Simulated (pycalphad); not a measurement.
Source of the numbers: pycalphad with the COST 507 light-alloy database (1999); pressure 1 atm. These are 1990s assessments: newer ones move some temperatures and phases. Phase fractions are per mole of atoms.

Problem. Give the equilibrium state of Al-9.876Mn-2.597Fe (wt.%) at 727 °C.

Solution. 
```
T = 1000.00 K, P = 101325 Pa, N = 1 mol of atoms
G = -48061 J/mol, H = 20163 J/mol, S = 68.22 J/(mol K)  (SER reference)
chemical potentials (J/mol): Al -42938, Mn -114707, Fe -147799
phase             fraction      x(Al)      x(Mn)      x(Fe)
LIQUID              0.6672     0.9735     0.0217     0.0047
AL6MN               0.3328     0.8571     0.1121     0.0308
```

Problem. Give the equilibrium state of Al-9.876Mn-2.597Fe (wt.%) at 527 °C.

Solution. 
```
T = 800.00 K, P = 101325 Pa, N = 1 mol of atoms
G = -36314 J/mol, H = 5522 J/mol, S = 52.30 J/(mol K)  (SER reference)
chemical potentials (J/mol): Al -30181, Mn -117954, Fe -148572
phase             fraction      x(Al)      x(Mn)      x(Fe)
FCC_A1              0.5482     0.9988     0.0012   4.99e-06
AL6MN               0.4518     0.8571     0.1132     0.0297
```

Database names, with the compositions (at.%) that they take in these runs: AL6MN: Al 86 Mn 11 Fe 3. FCC_A1 is fcc.
